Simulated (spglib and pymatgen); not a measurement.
Film: HfGeS, P4/nmm, origin choice 1 (No. 129), a = b = 3.6130 Å, c = 7.9338 Å, α = β = γ = 90.00°.

Substrate: Al2O3, R-3c, hexagonal axes (No. 167), a = b = 4.8050 Å, c = 13.1162 Å, α = β = 90.00°, γ = 120.00°; face (001).

Find a small coincidence cell for low-index faces of HfGeS on Al2O3 (001), and its misfit.

This is not unique; one that fits is lattice matching after Zur and McGill, cells up to 250 Å², about 3 % in length and 1 % in angle, strain as put on the film; geometry alone, chemistry at the interface ignored.

```
film face  film meshes  substrate meshes  area (Å²)  side 1 (Å)  side 2 (Å)  angle (°)  strain 1 (%)  strain 2 (%)
---------  -----------  ----------------  ---------  ----------  ----------  ---------  ------------  ------------
(001)               15                10      200.0        8.32       24.03       90.0          +3.0          -0.9
(100)             none                 –          –           –           –          –             –             –
(110)             none                 –          –           –           –          –             –             –
(101)             none                 –          –           –           –          –             –             –
```

Al2O3: Coordinates from mp-1143 of the Materials Project (computed, not measured).

Coordinates from mp-7918 of the Materials Project (computed, not measured). By spglib and pymatgen, symprec 0.01 Å.
